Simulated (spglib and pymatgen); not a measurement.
Space group I4/mmm (No. 139); a = 4.125 Å, b = 4.125 Å, c = 9.889 Å, α = 90.00°, β = 90.00°, γ = 90.00°

| atom | site | symmetry | x | y | z |
|---|---|---|---|---|---|
| Sm | 2a | 4/mmm | 0.0000 | 0.0000 | 0.0000 |
| P | 4e | 4mm | 0.0000 | 0.0000 | 0.3884 |
| Pd | 4d | -4m2 | 0.0000 | 0.5000 | 0.2500 |

Task: List all atoms of the conventional cell.

Result: 10 atoms, in fractional coordinates:

```tsv
atom	x	y	z
Sm	0.0000	0.0000	0.0000
Sm	0.5000	0.5000	0.5000
P	0.0000	0.0000	0.3884
P	0.0000	0.0000	0.6116
P	0.5000	0.5000	0.1116
P	0.5000	0.5000	0.8884
Pd	0.0000	0.5000	0.2500
Pd	0.0000	0.5000	0.7500
Pd	0.5000	0.0000	0.2500
Pd	0.5000	0.0000	0.7500
```

The structure is the DFT-relaxed one (GGA, GGA+U or r2SCAN) of Materials Project entry mp-1206125. Analysis: spglib and pymatgen, 0.01 Å.
